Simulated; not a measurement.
System: LuCr2Sn2, space group I4/mmm.

```xyz
5
Lattice="-2.1004 2.1004 5.8542 2.1004 -2.1004 5.8542 2.1004 2.1004 -5.8542" Properties=species:S:1:pos:R:3 pbc="T T T"
Lu    0.0000    0.0000    0.0000
Cr    0.0000    2.1004    2.9271
Cr    2.1004    0.0000    2.9271
Sn    0.0000    0.0000    7.2347
Sn    0.0000    0.0000    4.4737
```

Computed with an electronic-structure code: PBEsol; plane-wave spin-polarised DFT, collinear, default PAW files, exchange couplings from one run's states. Settings: cutoff 420 eV, 12×12×12 k-mesh, Fermi-Dirac occupations, smearing width 0.05 eV, search for lower states off, 16×16×16 mesh for the sums, bands up to c61, starting moments 0 2.8 -2.8 0 0 μB. Functional: PBEsol. Couplings at rigid moments, which can miss size and sign. The program's own search for lower states was off in the run that this rests on. The compound is invented; its stability against other structures was not tested.

In doubt: couplings from runs with rigid moments are approximate, which bears on exchange couplings and what follows from them.

Question: Give the J_ij at this level of theory.

The strongest coupling is negative, which favours opposed moments, and the two atoms that it joins are opposed in this run. The largest J_ij, -29.7 meV, joins Cr and Cr at 2.97 Å; values above a tenth of it reach out to 7.21 Å.

J_ij by shell of neighbours. Convention: E = -sum over ordered pairs i != j of J_ij e_i.e_j, unit vectors, each pair twice; J > 0 favours parallel moments.

| from | to | distance (Å) | count | J_ij (meV) |
| --- | --- | --- | --- | --- |
| Cr2 | Cr | 2.97 | 4 | -29.7 |
| Cr2 | Cr | 4.20 | 4 | 7.76 |
| Cr2 | Cr | 5.85 | 2 | -0.986 |
| Cr3 | Cr | 5.94 | 4 | -0.911 |
| Cr2 | Cr | 6.56 | 8 | 2.01 |
| Cr2 | Cr | 6.64 | 8 | 0.695 |
| Cr2 | Cr | 7.21 | 4 | -3.79 |
| Cr2 | Cr | 7.21 | 4 | -2.35 |
| Cr2 | Cr | 8.34 | 8 | -0.407 |
| Cr2 | Cr | 8.40 | 4 | -0.193 |
| Cr3 | Cr | 8.85 | 16 | 0.252 |
| Cr2 | Cr | 8.91 | 4 | -0.247 |
| Cr3 | Cr | 9.39 | 8 | -0.246 |
| Cr2 | Cr | 10.24 | 4 | 0.129 |
| Cr2 | Cr | 10.24 | 4 | 0.378 |
| Cr2 | Cr | 10.66 | 8 | 0.0032 |
| Cr2 | Cr | 10.71 | 8 | -0.293 |
| Cr2 | Cr | 11.07 | 8 | 0.00785 |
| Cr2 | Cr | 11.07 | 8 | 0.305 |
| Cr2 | Cr | 11.71 | 2 | 0.0416 |

Measured cost of this study's runs, whether or not they are used above (PBEsol, spin-polarised, LuCr2Sn2, cutoff 420 eV), all on 2 threads of Arm Neoverse V2, shared host:

| run | atoms | k-mesh | runs | wall time |
| --- | --- | --- | --- | --- |
| cell relaxation | 5 | 10×10×10 | 1 | 3.3 min |
| cell relaxation | 5 | 12×12×12 | 1 | 4.3 min |
| SCF | 5 | 12×12×12 | 2 | 98 s to 2.1 min each |
| SCF | 10 | 6×12×12 | 1 | 2.5 min |
| SCF, exchange couplings and bands, from a saved state | 5 | 12×12×12 | 2 | 15 to 16 min each |

Each time is that of one step. Some steps read the files of earlier runs, which need not all be listed here.

[Logs and program files are shortened in this print: banners, set-up blocks, solver, clock and traceback lines can be left out without a mark of their own.]

[Logs are printed without paths, hosts, clocks, repeated set-up lines and the standing remarks that a program may print on its own settings, such as how far it seeks lower states.]

[Hosts, paths, dates, database ids (printed as entryN), source tags and the programs' standing remarks are cut or masked in the printed files.]

[Where a cell is said to come from a database of computed structures, the database is the Materials Project.]
